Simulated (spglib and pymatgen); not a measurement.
Simulated powder pattern, Cu Kα, λ = 1.54184 Å (kinematic, ideal powder, no thermal factors, no anomalous dispersion; the 14 strongest lines at most, above 1 %, up to 2θ = 90°):

```json
[
 {"2θ (°)": "19.39", "I/Imax (%)": "37"},
 {"2θ (°)": "22.04", "I/Imax (%)": "91"},
 {"2θ (°)": "26.45", "I/Imax (%)": "17"},
 {"2θ (°)": "28.59", "I/Imax (%)": "100"},
 {"2θ (°)": "30.03", "I/Imax (%)": "11"},
 {"2θ (°)": "30.10", "I/Imax (%)": "9.2"},
 {"2θ (°)": "33.92", "I/Imax (%)": "37"},
 {"2θ (°)": "37.20", "I/Imax (%)": "14"},
 {"2θ (°)": "44.94", "I/Imax (%)": "31"},
 {"2θ (°)": "50.35", "I/Imax (%)": "9.8"},
 {"2θ (°)": "52.93", "I/Imax (%)": "13"},
 {"2θ (°)": "55.33", "I/Imax (%)": "14"},
 {"2θ (°)": "57.48", "I/Imax (%)": "15"},
 {"2θ (°)": "78.63", "I/Imax (%)": "8.6"}
]
```

Q: Pick the candidate that matches the pattern.
A) Rb8Zr(MoO4)6, C2/m (No. 12), a = 10.1928 Å, b = 19.2693 Å, c = 8.0757 Å, α = γ = 90.00°, β = 107.81°
B) LiZr2(AsO4)3, R-3c, hexagonal axes (No. 167), a = b = 9.3344 Å, c = 22.5954 Å, α = β = 90.00°, γ = 120.00°
C) RbZr2(AsO4)3, R-3c, hexagonal axes (No. 167), a = b = 9.1542 Å, c = 25.6112 Å, α = β = 90.00°, γ = 120.00°
D) Rb2Zr3OF12, R-3m, hexagonal axes (No. 166), a = b = 7.8619 Å, c = 30.3901 Å, α = β = 90.00°, γ = 120.00°

A: C, RbZr2(AsO4)3, R-3c, hexagonal axes (No. 167), a = b = 9.1542 Å, c = 25.6112 Å, α = β = 90.00°, γ = 120.00°

Other candidates: Rb8Zr(MoO4)6, DFT-relaxed, Materials Project mp-1197988; Rb2Zr3OF12, DFT-relaxed, Materials Project mp-17085; LiZr2(AsO4)3, DFT-relaxed, Materials Project mp-1195770.

Coordinates from mp-1194730 of the Materials Project (computed, not measured). Analysis: spglib and pymatgen, 0.01 Å.
